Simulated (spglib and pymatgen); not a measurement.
Space group Fm-3m (No. 225); a = 12.1119 Å, b = 12.1119 Å, c = 12.1119 Å, α = 90.00°, β = 90.00°, γ = 90.00°

```
atom  site  symmetry       x       y       z
----  ----  --------  ------  ------  ------
Rb      8c      -43m  0.2500  0.2500  0.2500
Rb      4b      m-3m  0.5000  0.5000  0.5000
Y       4a      m-3m  0.0000  0.0000  0.0000
Br     24e      4m.m  0.0000  0.0000  0.2307
```

Question: Expand the sites to the full conventional cell.

Answer: 40 atoms, in fractional coordinates:

| atom | x | y | z |
|---|---|---|---|
| Rb | 0.2500 | 0.2500 | 0.2500 |
| Rb | 0.2500 | 0.2500 | 0.7500 |
| Rb | 0.2500 | 0.7500 | 0.2500 |
| Rb | 0.2500 | 0.7500 | 0.7500 |
| Rb | 0.7500 | 0.2500 | 0.2500 |
| Rb | 0.7500 | 0.2500 | 0.7500 |
| Rb | 0.7500 | 0.7500 | 0.2500 |
| Rb | 0.7500 | 0.7500 | 0.7500 |
| Rb | 0.0000 | 0.0000 | 0.5000 |
| Rb | 0.0000 | 0.5000 | 0.0000 |
| Rb | 0.5000 | 0.0000 | 0.0000 |
| Rb | 0.5000 | 0.5000 | 0.5000 |
| Y | 0.0000 | 0.0000 | 0.0000 |
| Y | 0.0000 | 0.5000 | 0.5000 |
| Y | 0.5000 | 0.0000 | 0.5000 |
| Y | 0.5000 | 0.5000 | 0.0000 |
| Br | 0.0000 | 0.0000 | 0.2307 |
| Br | 0.0000 | 0.0000 | 0.7693 |
| Br | 0.0000 | 0.2307 | 0.0000 |
| Br | 0.0000 | 0.2693 | 0.5000 |
| Br | 0.0000 | 0.5000 | 0.2693 |
| Br | 0.0000 | 0.5000 | 0.7307 |
| Br | 0.0000 | 0.7307 | 0.5000 |
| Br | 0.0000 | 0.7693 | 0.0000 |
| Br | 0.2307 | 0.0000 | 0.0000 |
| Br | 0.2307 | 0.5000 | 0.5000 |
| Br | 0.2693 | 0.0000 | 0.5000 |
| Br | 0.2693 | 0.5000 | 0.0000 |
| Br | 0.5000 | 0.0000 | 0.2693 |
| Br | 0.5000 | 0.0000 | 0.7307 |
| Br | 0.5000 | 0.2307 | 0.5000 |
| Br | 0.5000 | 0.2693 | 0.0000 |
| Br | 0.5000 | 0.5000 | 0.2307 |
| Br | 0.5000 | 0.5000 | 0.7693 |
| Br | 0.5000 | 0.7307 | 0.0000 |
| Br | 0.5000 | 0.7693 | 0.5000 |
| Br | 0.7307 | 0.0000 | 0.5000 |
| Br | 0.7307 | 0.5000 | 0.0000 |
| Br | 0.7693 | 0.0000 | 0.0000 |
| Br | 0.7693 | 0.5000 | 0.5000 |

Coordinates from mp-1114104 of the Materials Project (computed, not measured). By spglib and pymatgen, symprec 0.01 Å.
